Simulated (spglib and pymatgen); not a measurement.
## TmVO₄ in I4₁/amd

Space group I4₁/amd, origin choice 1 (No. 141); a = b = 7.0220 Å, c = 6.2413 Å, α = β = γ = 90.00°

```json
[
 {"atom": "Tm", "site": "4b", "symmetry": "-4m2", "x": "0.0000", "y": "0.0000", "z": "0.5000"},
 {"atom": "V", "site": "4a", "symmetry": "-4m2", "x": "0.0000", "y": "0.0000", "z": "0.0000"},
 {"atom": "O", "site": "16h", "symmetry": ".m.", "x": "0.1871", "y": "0.0000", "z": "0.1763"}
]
```

### Question
Generate every atomic position in the conventional cell.

### Answer
24 atoms, in fractional coordinates:

```csv
atom,x,y,z
Tm,0.0000,0.0000,0.5000
Tm,0.0000,0.5000,0.7500
Tm,0.5000,0.0000,0.2500
Tm,0.5000,0.5000,0.0000
V,0.0000,0.0000,0.0000
V,0.0000,0.5000,0.2500
V,0.5000,0.0000,0.7500
V,0.5000,0.5000,0.5000
O,0.0000,0.1871,0.8237
O,0.0000,0.3129,0.4263
O,0.0000,0.6871,0.4263
O,0.0000,0.8129,0.8237
O,0.1871,0.0000,0.1763
O,0.1871,0.5000,0.0737
O,0.3129,0.0000,0.5737
O,0.3129,0.5000,0.6763
O,0.5000,0.1871,0.9263
O,0.5000,0.3129,0.3237
O,0.5000,0.6871,0.3237
O,0.5000,0.8129,0.9263
O,0.6871,0.0000,0.5737
O,0.6871,0.5000,0.6763
O,0.8129,0.0000,0.1763
O,0.8129,0.5000,0.0737
```

Coordinates from mp-19068 of the Materials Project (computed, not measured). Worked out with spglib and pymatgen to 0.01 Å.
